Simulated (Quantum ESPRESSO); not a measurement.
The steps of a band-structure calculation for the (001) slab of Au (cut from a parent of space group no. 225; 4 atoms in the cell) with Quantum ESPRESSO.

Computed with PBE, GBRV 1.5 ultrasoft (PBE) pseudopotentials (plane waves; Quantum ESPRESSO).

Step 1 (scf):

```fortran
&CONTROL
 calculation = 'scf',
 prefix = 'au',
 outdir = './work',
 pseudo_dir = './',
 verbosity = 'high',
 tprnfor = .true.,
 tstress = .true.,
/
&SYSTEM
 ibrav = 0,
 nat = 4,
 ntyp = 1,
 ecutwfc = 40,
 ecutrho = 320,
 occupations = 'smearing',
 smearing = 'gauss',
 degauss = 0.0147,
 nbnd = 34,
/
&ELECTRONS
 conv_thr = 1.0d-10,
 mixing_beta = 0.4,
 mixing_mode = 'local-TF',
/
ATOMIC_SPECIES
Au   196.9666  au_pbe_v1.uspp.F.UPF
CELL_PARAMETERS {angstrom}
   2.9029440000     0.0000000000     0.0000000000
  -2.9029440000     2.9029440000     0.0000000000
   0.0000000000     0.0000000000    20.2569000000
ATOMIC_POSITIONS {crystal}
Au    0.0000000000    0.0000000000    0.4485190000
Au    1.0000000000    0.5000000000    0.3455610000
Au    0.0000000000    0.0000000000    0.6544390000
Au    1.0000000000    0.5000000000    0.5514810000
K_POINTS {automatic}
10 10 1  0 0 0
```

Step 2 (bands):

```fortran
&CONTROL
 calculation = 'bands',
 prefix = 'au',
 outdir = './work',
 pseudo_dir = './',
 verbosity = 'high',
/
&SYSTEM
 ibrav = 0,
 nat = 4,
 ntyp = 1,
 ecutwfc = 40,
 ecutrho = 320,
 occupations = 'smearing',
 smearing = 'gauss',
 degauss = 0.0147,
 nbnd = 34,
/
&ELECTRONS
 conv_thr = 1.0d-10,
 startingwfc = 'random',
 diago_thr_init = 1.0d-6,
 diagonalization = 'cg',
/
ATOMIC_SPECIES
Au   196.9666  au_pbe_v1.uspp.F.UPF
CELL_PARAMETERS {angstrom}
   2.9029440000     0.0000000000     0.0000000000
  -2.9029440000     2.9029440000     0.0000000000
   0.0000000000     0.0000000000    20.2569000000
ATOMIC_POSITIONS {crystal}
Au    0.0000000000    0.0000000000    0.4485190000
Au    1.0000000000    0.5000000000    0.3455610000
Au    0.0000000000    0.0000000000    0.6544390000
Au    1.0000000000    0.5000000000    0.5514810000
K_POINTS {crystal_b}
4
  0.50000000   0.00000000   0.00000000  15  ! M
  0.00000000   0.00000000   0.00000000  11  ! G
  0.00000000   0.50000000   0.00000000  11  ! X
  0.50000000   0.00000000   0.00000000   1  ! M
```

Step 3 (bands.x):

```fortran
&BANDS
 prefix = 'au',
 outdir = './work',
 filband = 'bands.dat',
 lsym = .false.,
/
```

Output of bands (abridged):

```
     Atomic positions and unit cell read from directory:
     ./work/au.save/

     Message from routine setup:
     using ibrav=0 with symmetry is DISCOURAGED, use correct ibrav instead
     G-vector sticks info
     --------------------
     sticks:   dense  smooth     PW     G-vecs:    dense   smooth      PW
     Sum         761     377    121               111321    39259    7047

     bravais-lattice index     =            0
   [... lines left out ...]
     unit-cell volume          =    1151.9852 (a.u.)^3
   [... lines left out ...]
   [... 35 lines left out ...]

     Dense  grid:   111321 G-vectors     FFT dimensions: (  32,  48, 225)

     Smooth grid:    39259 G-vectors     FFT dimensions: (  24,  32, 160)

     The potential is recalculated from file :
     ./work/au.save/charge-density

     negative rho (up, down):  4.394E-05 0.000E+00

     Band Structure Calculation
     CG style diagonalization

     ethr =  1.00E-06,  avg # of iterations = 29.0

     End of band structure calculation

          k = 0.5000 0.5000 0.0000 (  4816 PWs)   bands (ev):

    -3.2546  -3.2546  -2.9578  -2.9578  -2.2670  -2.2670  -1.9059  -1.9059
    -0.4783  -0.4784   0.4101   0.4101   0.8989   0.8989   1.0137   1.0137
     1.5212   1.5212   1.9725   1.9725   5.4286   5.4286   7.7097   7.7097
     8.2117   8.2117   8.8179   8.8179  10.1578  10.1578  12.1479  12.1479
    12.6540  12.6540

          k = 0.4667 0.4667 0.0000 (  4858 PWs)   bands (ev):

    -3.2344  -3.2250  -2.9428  -2.9415  -2.2444  -2.2384  -1.9067  -1.8969
    -0.5098  -0.4856   0.3927   0.4105   0.8664   0.8895   1.0000   1.0054
     1.4331   1.4676   1.8832   1.9065   4.9736   5.5970   6.8822   7.8290
     7.9644   8.4376   9.2047   9.2460  10.2562  10.2650  11.7122  12.2471
    12.7747  12.9552

   [... 36 blocks of this kind left out ...]
```

Output of bands.x (abridged):

```
     Reading xml data from directory:

     ./work/au.save/

     G-vector sticks info
     --------------------
     sticks:   dense  smooth     PW     G-vecs:    dense   smooth      PW
     Sum         761     377    121               111321    39259    7047

     negative rho (up, down):  4.394E-05 0.000E+00
     Reading collected, re-writing distributed wavefunctions
     high-symmetry point:  0.5000 0.5000 0.0000   x coordinate   0.0000
     high-symmetry point:  0.0000 0.0000 0.0000   x coordinate   0.7071
     high-symmetry point:  0.0000 0.5000 0.0000   x coordinate   1.2071
     high-symmetry point:  0.5000 0.5000 0.0000   x coordinate   1.7071

     Plottable bands (eV) written to file bands.dat.gnu
     Bands written to file bands.dat

   JOB DONE.
```

The starting cell comes from a database of computed structures (which also holds hypothetical and non-ambient phases and stackings), without a prior relaxation at this level. The slab is cut from that crystal, and its faces are unrelaxed. Its lattice was rescaled in the plane by a random factor within 2.5 % of one. Spin-orbit coupling is off.
